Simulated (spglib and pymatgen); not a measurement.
Simulated powder pattern, Co Kα, λ = 1.79026 Å (kinematic, ideal powder, no thermal factors, no anomalous dispersion; the 14 strongest lines at most, above 1 %, up to 2θ = 90°):

```
2θ (°)  I/Imax (%)
------  ----------
26.29           27
33.58           52
38.03          100
38.70           49
39.84           30
47.81           35
49.89           23
55.63           17
61.49           20
63.93           19
65.66           14
69.82           18
77.95           13
78.46           12
```

Q: To which candidate does the pattern belong?
A) Ho2SiO5, P2₁/c (No. 14), a = 9.0199 Å, b = 6.8026 Å, c = 6.6501 Å, α = γ = 90.00°, β = 105.42°
B) Ho2Sc3Si4, Pnma (No. 62), a = 7.0654 Å, b = 13.9412 Å, c = 7.3802 Å, α = β = γ = 90.00°
C) Ho4Si3Ge, Pmm2 (No. 25), a = 3.8365 Å, b = 4.2449 Å, c = 10.5087 Å, α = β = γ = 90.00°
D) Ho2FeSi2, C2/m (No. 12), a = 10.4027 Å, b = 4.1147 Å, c = 9.8874 Å, α = γ = 90.00°, β = 119.45°

A: C, Ho4Si3Ge, Pmm2 (No. 25), a = 3.8365 Å, b = 4.2449 Å, c = 10.5087 Å, α = β = γ = 90.00°

Other candidates: Ho2FeSi2, DFT-relaxed, Materials Project mp-1207028; Ho2SiO5, DFT-relaxed, Materials Project mp-17065; Ho2Sc3Si4, DFT-relaxed, Materials Project mp-1212379.

The structure is the DFT-relaxed one (GGA, GGA+U or r2SCAN) of Materials Project entry mp-1223829. (spglib and pymatgen; tolerance 0.01 Å.)
